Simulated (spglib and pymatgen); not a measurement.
## TaS$_{2}$ structure problem

The cell below is in an arbitrary setting: basis, origin, orientation and order of atoms are not standard.

```
CELL_PARAMETERS angstrom
      0.00000     1.95249    25.27166
      1.69090    -0.97624    25.27166
      3.38181    -1.95249    12.63583
ATOMIC_POSITIONS crystal
  S  0.51204 0.48803 0.24546
  S  0.51204 0.99316 0.49290
  S  0.51204 0.81970 0.07963
  S  0.51204 0.66150 0.65873
  Ta 0.51204 0.40640 0.78628
  Ta 0.51204 0.07480 0.95208
```

Question: Find the space group, the conventional cell and the occupied Wyckoff positions.

Answer: Trigonal, point group -3m, Pearson symbol hR6; the primitive cell holds 6 atoms. Sites, in one of the equivalent choices of origin:

Space group R-3m, hexagonal axes (No. 166); a = b = 3.382 Å, c = 37.907 Å, α = β = 90.00°, γ = 120.00°

```
atom  site  symmetry       x       y       z
----  ----  --------  ------  ------  ------
Ta      6c        3m  0.0000  0.0000  0.0829
S       6c        3m  0.0000  0.0000  0.2105
S       6c        3m  0.0000  0.0000  0.3763
```

Coordinates from mp-755523 of the Materials Project (computed, not measured). Worked out with spglib and pymatgen to 0.01 Å.
